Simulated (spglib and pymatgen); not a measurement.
A powder of NdPIr is tetragonal.

Simulated powder pattern, Fe Kα, λ = 1.93735 Å (kinematic, ideal powder, no thermal factors, no anomalous dispersion; the 18 strongest lines at most, above 1 %, up to 2θ = 90°):

| 2θ (°) | I/Imax (%) |
|---|---|
| 28.41 | 16 |
| 31.76 | 9.6 |
| 36.42 | 46 |
| 42.23 | 100 |
| 49.08 | 50 |
| 56.24 | 37 |
| 63.83 | 3.0 |
| 64.19 | 3.8 |
| 64.50 | 21 |
| 66.04 | 5.7 |
| 66.35 | 2.9 |
| 68.87 | 16 |
| 77.83 | 28 |
| 82.47 | 3.3 |
| 83.60 | 13 |

Q: Assign Miller indices and find the cell.

A: Centring I, a = b = 4.1106 Å, c = 14.1623 Å, α = β = γ = 90.00°. Lines: 28.41° (101), 31.76° (004), 36.42° (103), 42.23° (112), 49.08° (105), 56.24° (200), 63.83° (116), 64.19° (211), 64.50° (107), 66.04° (204), 66.35° (008), 68.87° (213), 77.83° (215), 82.47° (109), 83.60° (220). The structure behind the pattern has space group I4₁md (No. 109); the lines alone need not fix it.

Structure: Materials Project mp-12922, relaxed with DFT. Worked out with spglib and pymatgen to 0.01 Å.
